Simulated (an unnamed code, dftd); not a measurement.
Species: SiF, charge 0, doublet. SiF (SMILES F[Si], doublet).
B3LYP-D3(BJ)/def2-TZVP minimum from the unnamed code:
```xyz
2

Si     0.0000     0.0000    -0.6335
F      0.0000     0.0000     0.9854
```
Charge 0, spin multiplicity 2.

Property: enthalpy of formation at 298 K (by atomisation, with harmonic B3LYP-D3(BJ) thermal terms and the atoms' measured values of the G2/97 table; no spin-orbit terms), in kJ/mol. Open shells are spin-unrestricted; no spin-orbit coupling. Cores are frozen in correlated methods. Rows without X2C or -DK are non-relativistic. CBS(X,Y): correlation extrapolated as X^-3, Hartree-Fock from the larger set (Q,5: extrapolated as (X+1)exp(-9√X)). A bracket is a step between two methods taken in the basis named. Functionals run without relativity, which enters their misses. Double hybrids freeze cores in their MP2 part. '+ core + X2C': CCSD(T) terms for core correlation (cc-pwCVTZ, 1s frozen past Ne) and scalar relativity (cc-pVTZ-DK).

| level | program | enthalpy of formation at 298 K (kJ/mol) | difference against the last row |
|---|---|---|---|
| PBE-D3(BJ)/def2-TZVPD | unnamed code + dftd3 | -79.1 | -14.1 |
| PBE0-D3(BJ)/def2-TZVPD | unnamed code + dftd3 | -49.2 | 15.8 |
| r2SCANh/def2-TZVPD | unnamed code | -47.8 | 17.2 |
| CAM-B3LYP/def2-TZVPD | unnamed code | -68.6 | -3.6 |
| B2PLYP/def2-TZVPD | unnamed code | -59.8 | 5.2 |
| CCSD/cc-pV(Q+d)Z | unnamed code | -40.9 | 24.1 |
| CCSD(T)/CBS(cc-pV(Q+d)Z,cc-pV(5+d)Z) + core + X2C | unnamed code | -65.5 | -0.5 |
| CCSDT(Q)/cc-pV(T+d)Z | unnamed code | -34.8 | 30.2 |
| CCSD(T)/CBS(cc-pV(Q+d)Z,cc-pV(5+d)Z) + [CCSDT(Q) - CCSD(T)]/cc-pV(T+d)Z + [CCSDTQ - CCSDT(Q)]/cc-pV(D+d)Z + core + X2C | unnamed code | -65.1 | -0.1 |
| CCSD(T)/CBS(cc-pV(Q+d)Z,cc-pV(5+d)Z) + [CCSDT(Q) - CCSD(T)]/cc-pV(Q+d)Z + [CCSDTQ - CCSDT(Q)]/cc-pV(D+d)Z + core + X2C | unnamed code | -65.0 | 0.0 |
